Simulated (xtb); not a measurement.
Sb$_{4}$, charge +2, singlet, geometry from GFN2-xTB of the parent state (a state made from the parent by changing its charge); GFN1-xTB (xtb).

xtb was given this input:
```
$ xtb mol.xyz --gfn 1 --chrg 2 --uhf 0 --json

# file mol.xyz
4

Sb     1.63425696    -0.19357275    -0.44248804
Sb    -0.93073627    -1.23988825    -0.70743834
Sb    -0.14254033    -0.08010198     1.69626879
Sb    -0.56098036     1.51356298    -0.54634240
```

What the program printed (banner, timings and long lists left out):

```
   ID    Z sym.   atoms
    1   51 Sb     1-4

           -------------------------------------------------
          |                Calculation Setup                |
           -------------------------------------------------

           -------------------------------------------------
          |                 G F N 1 - x T B                 |
           -------------------------------------------------

          ...................................................
          :                      SETUP                      :
          :.................................................:
          :  # basis functions                  40          :
          :  # atomic orbitals                  36          :
          :  # shells                           12          :
          :  # electrons                        18          :
          :  # halogen bonds                     0          :
          :  max. iterations                   250          :
          :  Hamiltonian                  GFN1-xTB          :
          :  restarted?                      false          :
          :  GBSA solvation                  false          :
          :  PC potential                    false          :
          :  electronic temp.          300.0000000     K    :
          :  accuracy                    1.0000000          :
          :  -> integral cutoff          0.2500000E+02      :
          :  -> integral neglect         0.1000000E-07      :
          :  -> SCF convergence          0.1000000E-05 Eh   :
          :  -> wf. convergence          0.2000000E-04 e    :
          :  Broyden damping             0.4000000          :
          :  net charge                          2          :
          :  unpaired electrons                  0          :
          ...................................................

 iter      E             dE          RMSdq      gap      omega  full diag
   1     -8.9980285 -0.899803E+01  0.359E+00    0.00       0.0  T
   2     -8.9980320 -0.344364E-05  0.215E+00    0.00       1.0  T
   3     -8.9980339 -0.190516E-05  0.146E-02    0.00       3.4  T
   4     -8.9980339 -0.109702E-09  0.731E-03    0.00       6.8  T
   5     -8.9980339 -0.337952E-10  0.240E-05    0.00    2082.1  T
   6     -8.9980339 -0.320455E-11  0.888E-06    0.00    5631.4  T

   *** convergence criteria satisfied after 6 iterations ***

         :::::::::::::::::::::::::::::::::::::::::::::::::::::
         ::                     SUMMARY                     ::
         :::::::::::::::::::::::::::::::::::::::::::::::::::::
         :: total energy              -8.980193133200 Eh    ::
         :: gradient norm              0.047628299495 Eh/a0 ::
         :: HOMO-LUMO gap              0.000000014813 eV    ::
         ::.................................................::
         :: SCC energy                -8.998033870351 Eh    ::
         :: -> electrostatic           0.499039607105 Eh    ::
         :: repulsion energy           0.020971761969 Eh    ::
         :: dispersion energy         -0.003131024817 Eh    ::
         :: halogen bond corr.         0.000000000000 Eh    ::
         :: add. restraining           0.000000000000 Eh    ::
         :: total charge               2.000000000053 e     ::
         :::::::::::::::::::::::::::::::::::::::::::::::::::::

           -------------------------------------------------
          |                Property Printout                |
           -------------------------------------------------

    * Orbital Energies and Occupations

         #    Occupation            Energy/Eh            Energy/eV
      -------------------------------------------------------------
         1        2.0000           -1.3252694             -36.0624
         2        2.0000           -1.2789753             -34.8027
         3        2.0000           -1.2789753             -34.8027
         4        2.0000           -1.2789752             -34.8027
         5        2.0000           -0.8416082             -22.9013
         6        2.0000           -0.8317419             -22.6328
         7        2.0000           -0.8317419             -22.6328
         8        2.0000           -0.8317419             -22.6328
         9        1.0000           -0.8075655             -21.9750 (HOMO)
        10        1.0000           -0.8075655             -21.9750 (LUMO)
        11                         -0.7046976             -19.1758
        12                         -0.7046976             -19.1758
        13                         -0.7046976             -19.1758
        14                         -0.6104547             -16.6113
        15                         -0.6104547             -16.6113
        16                         -0.6104547             -16.6113
        17                         -0.5487045             -14.9310
        18                         -0.5487045             -14.9310
        19                         -0.5487045             -14.9310
        20                         -0.4484415             -12.2027
       ...                                ...                  ...
        36                          0.1079643               2.9379
      -------------------------------------------------------------
                  HL-Gap            0.0000000 Eh            0.0000 eV
             Fermi-level           -0.8075655 Eh          -21.9750 eV

  Mulliken/CM5 charges         n(s)   n(p)   n(d)
     1Sb    0.50000  0.50000   2.034  2.430  0.036
     2Sb    0.50000  0.50000   2.034  2.430  0.036
     3Sb    0.50000  0.50000   2.034  2.430  0.036
     4Sb    0.50000  0.50000   2.034  2.430  0.036

Wiberg/Mayer (AO) data.
largest (>0.10) Wiberg bond orders for each atom

 ---------------------------------------------------------------------------
     #   Z sym  total        # sym  WBO       # sym  WBO       # sym  WBO
 ---------------------------------------------------------------------------
     1  51 Sb   2.328 --     2 Sb   0.776     4 Sb   0.776     3 Sb   0.776
     2  51 Sb   2.328 --     1 Sb   0.776     4 Sb   0.776     3 Sb   0.776
     3  51 Sb   2.328 --     1 Sb   0.776     2 Sb   0.776     4 Sb   0.776
     4  51 Sb   2.328 --     1 Sb   0.776     2 Sb   0.776     3 Sb   0.776
 ---------------------------------------------------------------------------

Topologies differ in total number of bonds
Writing topology from bond orders to xtbtopo.mol

 dipole moment from electron density (au)
     X       Y       Z
  -0.0000   0.0000   0.0000  total (Debye):    0.000

           -------------------------------------------------
          | TOTAL ENERGY               -8.980193133200 Eh   |
          | GRADIENT NORM               0.047628299495 Eh/α |
          | HOMO-LUMO GAP               0.000000014813 eV   |
           -------------------------------------------------

normal termination of xtb
```
